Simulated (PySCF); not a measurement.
Precursor series Sc Br-H. All species are isolated molecules in the gas phase.

The dipole moment from two functionals at the same geometries (BP86-D3(BJ)/def2-SVP), both in PySCF: PBE-D3(BJ)/def2-TZVP and TPSSh-D3(BJ)/def2-TZVP. 

| species | PBE-D3(BJ)/def2-TZVP (D) | TPSSh-D3(BJ)/def2-TZVP (D) |
|---|---|---|
| 0 of 3 Br replaced by H | 0.00 | 0.01 |
| 1 of 3 Br replaced by H ([Sc(Br)2(H)]) | 0.11 | 0.22 |
| 3 of 3 Br replaced by H ([Sc(H)3]) | 0.00 | 0.00 |

Over these rows, drawn at random from the members with no instability flagged (it was tested for open shells, ions and some series alone), PBE minus TPSSh-D3(BJ): mean -0.04 D, from -0.11 D to 0.00 D.
